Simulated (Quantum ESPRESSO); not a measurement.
## Short convergence ladders for Sr₃BiN (P4mm, 5 atoms in the cell)

```
Sr3BiN
1.0
    5.20876     0.00000     0.00000
    0.00000     5.20876     0.00000
    0.00000     0.00000     5.20876
Sr Bi N
3 1 1
Direct
  0.50000   0.50000   0.00960
  0.00000   0.50000   0.50000
  0.50000   0.00000   0.50000
  0.00000   0.00000   0.00000
  0.50000   0.50000   0.50000
```

Base method: PBEsol, PseudoDojo standard norm-conserving (PBESOL) pseudopotentials (plane waves; Quantum ESPRESSO 7.5).

Base settings: ecutwfc = 85 Ry; occupations = smearing; smearing = fd; degauss = 0.000734986 Ry; potentials = {Sr: Sr.upf, Bi: Bi.upf, N: N.upf}; K_POINTS = automatic 2 2 2 0 0 0; conv_thr = 1e-10 Ry; mixing_beta = 0.7.

The count of work is k-points × plane waves × bands × iterations; it is no time. Core times come from one kind of shared machine, to one figure; runs under 30 s give none.

**The plane-wave cutoff**

The mesh stays at the base's, so the ladder's end is converged at best in this setting alone.

Only quantities that move along the ladder and can be compared are tabulated; the gap is left out on so coarse a mesh.

```csv
ecutwfc,free energy less the last step's (meV/atom),pressure (GPa),largest difference of a force vector from the last step's (eV/Å),count of work / last,core time / last (rough)
30 Ry,4736.44,-89.22,0.016,0.046,–
38 Ry,1180.85,-30.83,0.008,0.070,–
47 Ry,209.28,-7.24,0.002,0.10,0.1
59 Ry,20.27,-0.93,0.000,0.15,0.3
76 Ry,0.88,-0.04,0.000,0.21,0.5
85 Ry,0.53,-0.02,0.000,0.24,0.2
204 Ry,0.00,-0.02,0.000,1.0,1
```

Coarsest ecutwfc that holds the pressure within 0.1 GPa of the last step, with all finer ones: 76 Ry, at 0.21 of the last step's count of work; the step before is off by 0.91 GPa.

Coarsest ecutwfc that holds the free energy within 5 meV/atom of the last step, with all finer ones: 76 Ry, at 0.21 of the last step's count of work; the step before is off by 20 meV/atom.

Coarsest ecutwfc that holds the forces within 0.01 eV/Å of the last step, with all finer ones: 38 Ry, at 0.070 of the last step's count of work; the step before is off by 0.016 eV/Å.

At the lowest cutoff the pressure lies 89.2 GPa under the last step's, the usual sign of Pulay stress in an incomplete plane-wave basis.

**The cutoff for other potential files**

Level: DFT, PBEsol, plane waves, SSSP 1.1.2 efficiency (PBE) pseudopotentials.

In this ladder: pseudopotentials = {Sr: Sr_pbe_v1.uspp.F.UPF, Bi: Bi_pbe_v1.uspp.F.UPF, N: N.pbe-n-radius_5.UPF}; input_dft = pbesol. Moved along: ecutrho.

The second cell is the first with its lattice scaled by 0.98.

The mesh stays at the base's, so the ladder's end is converged at best in this setting alone.

Only quantities that move along the ladder and can be compared are tabulated; the gap is left out on so coarse a mesh.

```csv
ecutwfc,free energy less the last step's (meV/atom),energy of the compressed cell less the first (meV/atom),pressure (GPa),largest difference of a force vector from the last step's (eV/Å),count of work / last,core time / last (rough)
20 Ry,463.74,20.14,-7.38,0.031,0.14,–
31 Ry,43.30,16.87,-0.81,0.001,0.24,0.2
45 Ry,6.38,16.52,0.02,0.001,0.38,0.6
68 Ry,0.88,16.50,0.05,0.000,0.74,1
90 Ry,0.00,16.49,0.06,0.000,1.0,1
```

Coarsest ecutwfc that holds the free energy within 5 meV/atom of the last step, with all finer ones: 68 Ry; the step before is off by 6.4 meV/atom.

Coarsest ecutwfc that holds the pressure within 1 GPa of the last step, with all finer ones: 31 Ry, at 0.24 of the last step's count of work and about 0.2 of the last step's time; the step before is off by 7.4 GPa.

Coarsest ecutwfc that holds the energy of the compressed cell less the first within 0.5 meV/atom of the last step, with all finer ones: 31 Ry, at 0.24 of the last step's count of work and about 0.2 of the last step's time; the step before is off by 3.7 meV/atom.

The energy difference between the two cells stays within 1 meV/atom of the last step's from 31 Ry on, the total only from 68 Ry on: much of the error is common to both cells and cancels.

At the lowest cutoff the pressure lies 7.4 GPa under the last step's, the usual sign of Pulay stress in an incomplete plane-wave basis.

On the base run: the starting cell comes from a database of computed structures (which also holds hypothetical and non-ambient phases and stackings), without a prior relaxation at this level. Its lattice was rescaled by up to half a per cent. One atom was moved a little off its site on purpose.
